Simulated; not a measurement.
**ZnO structure problem**

```cif
data_O4Zn4
_chemical_formula_sum 'Zn4 O4'
_space_group_name_H-M_alt 'Fm-3m'
_space_group_IT_number 225
_space_group_name_Hall '-F 4 2 3'
_cell_length_a 4.32996
_cell_length_b 4.32996
_cell_length_c 4.32996
_cell_angle_alpha 90.000
_cell_angle_beta 90.000
_cell_angle_gamma 90.000
loop_
_atom_site_label
_atom_site_type_symbol
_atom_site_symmetry_multiplicity
_atom_site_Wyckoff_symbol
_atom_site_fract_x
_atom_site_fract_y
_atom_site_fract_z
_atom_site_occupancy
Zn1 Zn 4 a 0.00000 0.00000 0.00000 1
O1 O 4 b 0.50000 0.50000 0.50000 1
```

Treat the ions as point charges Zn +2, O -2: what are the Madelung potentials and the lattice sum per formula unit?

Ewald energy -46.49 eV per ZnO (-4486 kJ/mol). Potentials: Zn (4a) -23.25 V, O (4b) 23.25 V (zero of potential: the cell average). This is the point-charge term alone, without repulsion, polarisation or covalency.

Relaxed structure: PBE, not spin-polarised, no dispersion term. These elements were put into this structure type; it need not be a real phase. By spglib and pymatgen, symprec 0.01 Å.
